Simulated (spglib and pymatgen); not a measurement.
Space group Fddd, origin choice 1 (No. 70); a = 4.719 Å, b = 9.433 Å, c = 14.726 Å, α = β = γ = 90.00°

```csv
atom,site,symmetry,x,y,z
Si,16g,..2,0.0000,0.0000,0.3132
O,16d,-1,0.6250,0.6250,0.6250
O,16f,.2.,0.0000,0.1866,0.0000
```

Question: Do the factor-group analysis of the Γ-point phonons.

Answer: Point group mmm, 12 atoms in the primitive cell, 36 modes. Γ = 2Ag + 3B1g + 3B2g + 4B3g + 5Au + 6B1u + 6B2u + 7B3u. Acoustic: B1u + B2u + B3u. IR active: 5B1u + 5B2u + 6B3u. Raman active: 2Ag + 3B1g + 3B2g + 4B3g. Silent: 5Au. (Labels as in phonopy's character tables, standard setting.)

Coordinates from mp-555483 of the Materials Project (computed, not measured). Worked out with spglib and pymatgen to 0.01 Å.
